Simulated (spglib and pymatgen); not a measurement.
Space group P2₁/m (No. 11); a = 6.2078 Å, b = 3.7845 Å, c = 6.8045 Å, α = 90.00°, β = 111.49°, γ = 90.00°

```csv
atom,site,symmetry,x,y,z
Gd,2e,m,0.3035,0.7500,0.1264
H,2e,m,0.1147,0.2500,0.7795
H,2e,m,0.6931,0.2500,0.2998
Cl,2e,m,0.2465,0.2500,0.4363
O,2e,m,0.1007,0.2500,0.9181
O,2e,m,0.5675,0.2500,0.1612
```

### Question
Decompose the zone-centre vibrations into irreducible representations and say which are IR or Raman active.

### Answer
Point group 2/m, 12 atoms in the primitive cell, 36 modes. Γ = 12Ag + 6Bg + 6Au + 12Bu. Acoustic: Au + 2Bu. IR active: 5Au + 10Bu. Raman active: 12Ag + 6Bg. Silent: none. (Labels as in phonopy's character tables, standard setting.)

The structure is the DFT-relaxed one (GGA, GGA+U or r2SCAN) of Materials Project entry mp-1101836. Worked out with spglib and pymatgen to 0.01 Å.
